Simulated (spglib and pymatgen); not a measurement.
Space group P6/mmm (No. 191); a = b = 5.1216 Å, c = 16.5549 Å, α = β = 90.00°, γ = 120.00°

```csv
atom,site,symmetry,x,y,z
Nd,2e,6mm,0.0000,0.0000,0.2952
Nd,2e,6mm,0.0000,0.0000,0.0935
Nd,1b,6/mmm,0.0000,0.0000,0.5000
Co,6i,2mm,0.5000,0.5000,0.4135
Co,4h,3m.,0.3333,0.6667,0.2943
Co,6i,2mm,0.5000,0.5000,0.1744
Co,3f,mmm,0.0000,0.5000,0.0000
B,4h,3m.,0.3333,0.6667,0.0884
B,2d,-6m2,0.3333,0.6667,0.5000
```

In the conventional cell, repeated periodically, the Co atom at (0.0000, 0.5000, 0.0000) of the first cell is removed; no atom relaxes.

Give the symmetry of the changed crystal and its independent sites.

Orthorhombic, point group mmm (order 8, from 24), Pearson symbol oS58. (No energy is implied.) Sites in one of the equivalent settings:

Space group Cmmm (No. 65); a = 5.122 Å, b = 8.871 Å, c = 16.555 Å, α = β = γ = 90.00°

```tsv
atom	site	symmetry	x	y	z
Nd	4k	mm2	0.0000	0.0000	0.2952
Nd	4k	mm2	0.0000	0.0000	0.0935
Nd	2d	mmm	0.5000	0.5000	0.5000
Co	8m	..2	0.2500	0.2500	0.4135
Co	4l	mm2	0.0000	0.5000	0.4135
Co	8n	m..	0.0000	0.3333	0.2943
Co	8m	..2	0.2500	0.2500	0.1744
Co	4l	mm2	0.0000	0.5000	0.1744
Co	4e	..2/m	0.2500	0.2500	0.0000
B	8n	m..	0.0000	0.3333	0.0884
B	4j	m2m	0.5000	0.1667	0.5000
```

Coordinates from mp-569415 of the Materials Project (computed, not measured). (spglib and pymatgen; tolerance 0.01 Å.)
